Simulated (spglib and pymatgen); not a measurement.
Simulated powder pattern, Cu Kα1, λ = 1.54056 Å (kinematic, ideal powder, no thermal factors, no anomalous dispersion; the 14 strongest lines at most, above 1 %, up to 2θ = 90°):

| 2θ (°) | I/Imax (%) |
|---|---|
| 20.15 | 59 |
| 20.45 | 54 |
| 20.81 | 42 |
| 21.71 | 100 |
| 22.92 | 37 |
| 23.19 | 45 |
| 23.50 | 44 |
| 29.79 | 9.0 |
| 30.00 | 25 |
| 30.25 | 28 |
| 35.24 | 23 |
| 35.88 | 25 |
| 49.22 | 9.6 |
| 49.38 | 12 |

### Question
Which structure gives this pattern?
A. SiO2, I-42d (No. 122), a = b = 4.9546 Å, c = 7.3113 Å, α = β = γ = 90.00°
B. SiO2, P2₁ (No. 4), a = 4.9308 Å, b = 8.1797 Å, c = 5.0051 Å, α = γ = 90.00°, β = 118.37°
C. SiO2, P6₄22 (No. 181), a = b = 5.0605 Å, c = 5.5414 Å, α = β = 90.00°, γ = 120.00°
D. SiO2, P3₂21 (No. 154), a = b = 4.9166 Å, c = 5.4316 Å, α = β = 90.00°, γ = 120.00°

### Answer
B, SiO2, P2₁ (No. 4), a = 4.9308 Å, b = 8.1797 Å, c = 5.0051 Å, α = γ = 90.00°, β = 118.37°

Other candidates: SiO2, DFT-relaxed, Materials Project mp-546794; SiO2, DFT-relaxed, Materials Project mp-10851; SiO2, DFT-relaxed, Materials Project mp-6930.

The structure is the DFT-relaxed one (GGA, GGA+U or r2SCAN) of Materials Project entry mp-972808. Analysis: spglib and pymatgen, 0.01 Å.
